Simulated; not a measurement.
A run for the program: R-PBE0/def2-TZVPP on C2H6O2Si (SMILES O=CCO[SiH3]).

Input for the program:
```yaml
crystal:
  periodic: [false, false, false]
  atoms:
    - {symbol: O, position_ang: [-0.52315830, -0.97729643, 1.34834404]}
    - {symbol: C, position_ang: [-1.35742768, -0.55245133, 0.59264738]}
    - {symbol: C, position_ang: [-1.03630292, 0.29733594, -0.60414798]}
    - {symbol: O, position_ang: [0.30974837, 0.57311746, -0.79798676]}
    - {symbol: Si, position_ang: [1.68794155, 0.16171394, 0.03381103]}
    - {symbol: H, position_ang: [-2.43565119, -0.76730487, 0.73784000]}
    - {symbol: H, position_ang: [-1.45375845, -0.21362314, -1.48465711]}
    - {symbol: H, position_ang: [-1.60846908, 1.23141917, -0.50000495]}
    - {symbol: H, position_ang: [1.72716591, 0.71499452, 1.40404472]}
    - {symbol: H, position_ang: [1.95063887, -1.29291351, 0.04161538]}
    - {symbol: H, position_ang: [2.73927292, 0.82500828, -0.77150576]}
basis:
  gaussian:
    orbitals: def2-TZVPP
hamiltonian:
  xc: {name: PBE0}
scf: {lower_state_search: off}
```

The head of its log:

```
WARN dft: RAYON_NUM_THREADS=4 ignored (pool sized by the plan → 4); use --threads N
Functional definition: PBE0
these checks for a lower state are left out or cut short: stability, starts, cluster_reference, orbital_swaps, neighbouring_geometries, increment
integrals: 0.18 GiB planned
1307 factors; their error is unknown
mean field: 1.59 GiB planned
mean field evaluation 1: about -14130.3973 eV, gradient 5.7e1 eV
mean field evaluation 2: about -14122.0904 eV, gradient 8.9e1 eV
```

Question: What total energy does the run end on?

Answer: -519.4911 hartree.
